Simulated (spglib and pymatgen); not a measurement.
The cell below is in an arbitrary setting: basis, origin, orientation and order of atoms are not standard.

```xyz
16
Lattice="1.7080 -2.4921 -2.4440 8.2528 -1.6917 1.3137 6.3463 -7.4594 5.8628" Properties=species:S:1:pos:R:3 pbc="T T T"
O      6.3788    -7.4016     5.3006
O     13.8433   -10.5018     4.4487
O      6.1581    -3.2795     0.8839
O      4.0087    -4.9500     1.0852
O     10.1493    -8.2906     2.6635
O      8.8825    -8.5189     5.0028
O     11.3724    -9.5266     4.7193
O      6.5197    -5.9886     0.7714
O      5.1990    -6.1382     3.1878
O      7.2616    -4.5352     2.9947
O      2.8766    -3.7377    -0.9422
O      9.7367    -5.5878     2.7467
W     13.0212    -9.0623     5.7685
W     10.4079    -6.8072     1.6427
W      9.8708    -9.9381     3.7784
W      5.6823    -4.7895     1.7799
```

**Question.** Determine the space group and list the independent atoms.

**Answer.** Tetragonal, point group -42m, Pearson symbol tP16; the primitive cell holds 16 atoms. Sites, in one of the equivalent choices of origin:

Space group P-42₁m (No. 113); a = 7.589 Å, b = 7.589 Å, c = 3.886 Å, α = 90.00°, β = 90.00°, γ = 90.00°

| atom | site | symmetry | x | y | z |
|---|---|---|---|---|---|
| W | 4e | ..m | 0.7326 | 0.2326 | 0.0551 |
| O | 4e | ..m | 0.2453 | 0.2547 | 0.4890 |
| O | 8f | 1 | 0.2508 | 0.0051 | 0.0048 |

The structure is the DFT-relaxed one (GGA, GGA+U or r2SCAN) of Materials Project entry mp-559122. (spglib and pymatgen; tolerance 0.01 Å.)
